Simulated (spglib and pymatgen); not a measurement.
Space group Pm-3m (No. 221); a = b = c = 4.7215 Å, α = β = γ = 90.00°

```
atom  site  symmetry       x       y       z
----  ----  --------  ------  ------  ------
Ce      1a      m-3m  0.0000  0.0000  0.0000
Sn      3c    4/mm.m  0.0000  0.5000  0.5000
```

Question: Decompose the zone-centre vibrations into irreducible representations and say which are IR or Raman active.

Answer: Point group m-3m, 4 atoms in the primitive cell, 12 modes. Γ = 3T1u + T2u. Acoustic: T1u. IR active: 2T1u. Raman active: none. Silent: T2u. (Labels as in phonopy's character tables, standard setting.)

The structure is the DFT-relaxed one (GGA, GGA+U or r2SCAN) of Materials Project entry mp-1911. By spglib and pymatgen, symprec 0.01 Å.
